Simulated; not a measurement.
Habitual settings against a tight run: MgCd3 (P1, 4 atoms in the cell)

Self-consistent single point.

```
CELL_PARAMETERS angstrom
      3.13458     0.00000     0.00000
     -1.56729     2.71463     0.00000
      0.00000     0.00000    10.03841
ATOMIC_POSITIONS crystal
  Mg 0.00720 0.00925 0.50106
  Cd 0.99825 0.99851 0.00085
  Cd 0.66300 0.32793 0.74902
  Cd 0.66488 0.33098 0.24908
```

Computed with PBEsol, harder PAW files (source: dft) made with PBE (plane waves).

Base settings: basis.ecutwfc = 620 eV; kpoints.mp_grid.grid = 11 11 3; hamiltonian.xc = pbesol; hamiltonian.pseudopotentials = {kind: paw, source: dft}; scf.occupations.method = fermi_dirac; scf.occupations.width = 0.1 eV.

Tight run (finer mesh or higher cutoff; not a proven limit): basis.ecutwfc: 620 eV → 870 eV; kpoints.mp_grid.grid: 11 11 3 → 15 15 5; scf.convergence.dr2_threshold: default (1e-07 eV) → 1e-09 eV. It gave Fermi level (on the code's own zero) 12.51 eV; pressure -1.16 GPa; largest force (vector length) 0.101 eV/Å.

Quick runs, as changes from the base:
- A: the base itself
- B: basis.ecutwfc: 620 eV → 435 eV; kpoints.mp_grid.grid: 11 11 3 → 4 4 4
- C: basis.ecutwfc: 620 eV → 370 eV; kpoints.mp_grid.grid: 11 11 3 → 6 6 6; kpoints.mp_grid.shift: default → 0.5 0.5 0.5; scf.convergence.dr2_threshold: default (1e-07 eV) → 0.001 eV
- D: basis.ecutwfc: 620 eV → 495 eV; kpoints.mp_grid.grid: 11 11 3 → 6 6 6; scf.occupations.method: fermi_dirac → cold; scf.occupations.width: 0.1 eV → 0.2 eV; kpoints.mp_grid.shift: default → 0.5 0.5 0.5
- E: basis.ecutwfc: 620 eV → 310 eV; kpoints.mp_grid.grid: 11 11 3 → 4 4 4; scf.occupations.width: 0.1 eV → 0.2 eV; kpoints.mp_grid.shift: default → 0.5 0.5 0.5
- F: basis.ecutwfc: 620 eV → 370 eV; kpoints.mp_grid.grid: 11 11 3 → 3 3 3; scf.occupations.method: fermi_dirac → methfessel_paxton; scf.occupations.width: 0.1 eV → 0.136 eV; scf.convergence.dr2_threshold: default (1e-07 eV) → 0.001 eV

Energies are extrapolated to zero smearing width, which holds to low order in the width alone.

Dashes: time of B, C, E, F, under 30 s.

The count of work is k-points × plane waves × bands × iterations; it is no time. Core times come from one kind of shared machine and are given to one figure; runs under 30 s give none.

Pressures in the table are the program's without its Pulay estimate, at a fixed set of plane waves; the tight run's value above holds the estimate.

The starting cell comes from a database of computed structures (which also holds hypothetical and non-ambient phases and stackings), without a prior relaxation at this level. Its atoms were displaced at random from the sites of space group no. 187.

```tsv
run	energy less tight (meV/atom)	pressure less tight (GPa)	largest miss in a force vector (eV/Å)	count of work / tight	core time / tight (rough)
A	-5.0	-0.15	0.002	0.16	0.2
B	-47.2	-3.37	0.080	0.015	–
C	418.8	-26.86	0.013	0.026	–
D	-3.8	-0.54	0.016	0.068	0.08
E	2983.3	-142.04	0.096	0.0093	–
F	593.8	-25.15	0.071	0.0028	–
```

Among the runs at the tight run's level, the energy misses run from 3.8 to 2983.3 meV/atom.

Keys are those of the program.
